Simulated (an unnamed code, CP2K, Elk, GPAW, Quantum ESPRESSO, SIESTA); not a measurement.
**Code comparison for YAl2Ge2 (P1, 5 atoms in the cell)**

Self-consistent single point, at a second geometry (lattice scaled by 0.98). First geometry:

```xyz
5
Lattice="4.2909 0.0000 0.0000 -2.1454 3.7160 0.0000 0.0000 0.0000 6.6215" Properties=species:S:1:pos:R:3 pbc="T T T"
Y     -0.0034     0.0194     0.0274
Al     2.1395     1.2378     2.2976
Al    -0.0086     2.4765     4.2886
Ge     2.1441     1.2523     4.9157
Ge     0.0192     2.4459     1.7137
```

Shared settings, as the unnamed code writes them: kpoints.mp_grid.grid = 5 5 3; scf.occupations.method = fermi_dirac; scf.occupations.width = 0.1 eV. Potentials and cutoffs stand in the table.

```
code                                                                                                                                      model  ΔF from the first geometry (meV/atom)  pressure (GPa)  largest force (eV/Å)       cutoff
----------------  -----------------------------------------------------------------------------------------------------------------------------  -------------------------------------  --------------  --------------------  -----------
SIESTA            GGA PBEsol, numerical atomic orbitals TZP, PseudoDojo PBEsol standard norm-conserving potentials (rewritten from UPF to PSML)                                    2.0            2.88                 0.480  grid 400 Ry
unnamed                                                                                                         PBEsol, PAW files made with PBE                                   -2.1            2.25                 0.439      default
CP2K                                                                 PBEsol, GPW, DZVP-MOLOPT-SR-GTH basis, GTH-PBE potentials (GTH_POTENTIALS)                                   14.2            4.48                 0.485  grid 500 Ry
Elk                                                             PBEsol, all-electron FP-LAPW, Elk's shipped species files, default APW+lo basis                                    2.5               –                     –     rgkmax 7
GPAW                                                                                      PBEsol, GPAW PAW datasets PBEsol (made by gpaw-setup)                                    0.7            2.66                 0.466       600 eV
Quantum ESPRESSO                                                                             PBEsol, PSlibrary ultrasoft (PBE) pseudopotentials                                    3.7            3.06                 0.468        45 Ry
```

Size of the force on each atom (eV/Å): Sizes of forces hide their directions.

| code | Y1 | Al2 | Al3 | Ge4 | Ge5 |
|---|---|---|---|---|---|
| SIESTA | 0.337 | 0.398 | 0.122 | 0.186 | 0.480 |
| unnamed code | 0.311 | 0.403 | 0.114 | 0.125 | 0.439 |
| CP2K | 0.323 | 0.402 | 0.122 | 0.185 | 0.485 |
| GPAW | 0.311 | 0.399 | 0.122 | 0.156 | 0.466 |
| Quantum ESPRESSO | 0.316 | 0.411 | 0.120 | 0.154 | 0.468 |

A dash marks a value that a program does not give, or that is left out as unsure.

The spread over the programs that give each value: ΔF from the first geometry within 16.3 meV/atom; pressure within 2.23 GPa; largest force within 0.046 eV/Å.

SIESTA and CP2K use small atom-centred bases, whose incompleteness enters pressures, forces and empty levels differently from a plane-wave cutoff. Elk treats all electrons, but the usual bases taken here (sphere radii, linearisation, local orbitals, empty states) were not tested for convergence, so the values are no reference for the others. The unnamed code's pressure is given at a fixed set of plane waves, as the other plane-wave codes print theirs. In the pressure, CP2K (by 1.83) lies more than 1 GPa from the median of the plane-wave programs.

The starting cell comes from a database of computed structures (which also holds hypothetical and non-ambient phases and stackings), without a prior relaxation at this level. Its atoms were displaced at random from the sites of space group no. 164. For this run, on top of that: lattice scaled by 0.98.

Keys are those of the unnamed code.
